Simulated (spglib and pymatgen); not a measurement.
An unreduced description of a crystal follows.

```
CELL_PARAMETERS angstrom
     -1.48496    -3.73720     6.48815
      1.36821     3.63434    -2.08379
     -7.89698    -1.09810    -2.43991
ATOMIC_POSITIONS crystal
  Er 0.07083 0.55217 0.91136
  Er 0.57083 0.55217 0.41136
  Ga 0.15416 0.05217 0.66136
  Ga 0.98750 0.05217 0.16136
  Zn 0.48750 0.05217 0.66136
  Zn 0.65416 0.05217 0.16136
```

Question: Determine the space group and list the independent atoms.

Answer: Hexagonal, point group 6/mmm, Pearson symbol hP6; the primitive cell holds 6 atoms. Sites, in one of the equivalent choices of origin:

Space group P6₃/mmc (No. 194); a = b = 4.407 Å, c = 7.078 Å, α = β = 90.00°, γ = 120.00°

```json
[
 {"atom": "Er", "site": "2a", "symmetry": "-3m.", "x": "0.0000", "y": "0.0000", "z": "0.0000"},
 {"atom": "Zn", "site": "2d", "symmetry": "-6m2", "x": "0.6667", "y": "0.3333", "z": "0.2500"},
 {"atom": "Ga", "site": "2c", "symmetry": "-6m2", "x": "0.3333", "y": "0.6667", "z": "0.2500"}
]
```

The structure is the DFT-relaxed one (GGA, GGA+U or r2SCAN) of Materials Project entry mp-1018690. Analysis: spglib and pymatgen, 0.01 Å.
